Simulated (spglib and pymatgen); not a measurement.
Space group I4/mmm (No. 139); a = b = 4.163 Å, c = 9.519 Å, α = β = γ = 90.00°

```json
[
 {"atom": "Dy", "site": "2a", "symmetry": "4/mmm", "x": "0.0000", "y": "0.0000", "z": "0.0000"},
 {"atom": "Si", "site": "4e", "symmetry": "4mm", "x": "0.0000", "y": "0.0000", "z": "0.3677"},
 {"atom": "Ru", "site": "4d", "symmetry": "-4m2", "x": "0.0000", "y": "0.5000", "z": "0.2500"}
]
```

Question: Which lines does a powder of this crystal give with Cu Kα radiation (λ = 1.54184 Å)?

Answer: Simulated powder pattern, Cu Kα, λ = 1.54184 Å (kinematic, ideal powder, no thermal factors, no anomalous dispersion; the 30 strongest lines at most, above 1 %, up to 2θ = 90°):

```csv
2θ (°),d (Å),I/Imax (%),hkl
18.64,4.760,3.1,(002)
23.32,3.814,33,(101)
35.57,2.524,33,(103)
35.87,2.504,100,(112)
37.80,2.380,16,(004)
43.48,2.081,40,(200)
49.24,1.851,2.8,(114)
49.91,1.827,9.3,(211)
52.88,1.731,9.2,(105)
57.38,1.606,17,(213)
58.95,1.567,17,(204)
63.17,1.472,13,(220)
67.01,1.397,17,(116)
68.31,1.373,1.8,(301)
70.78,1.331,7.6,(215)
73.22,1.293,1.2,(107)
74.65,1.271,3.8,(303)
74.83,1.269,23,(312)
76.03,1.252,8.0,(224)
80.76,1.190,3.1,(008)
84.02,1.152,1.1,(314)
84.53,1.146,2.1,(321)
86.86,1.121,2.3,(305)
89.18,1.098,1.5,(217)
```

Structure: Materials Project mp-4177, relaxed with DFT. Analysis: spglib and pymatgen, 0.01 Å.
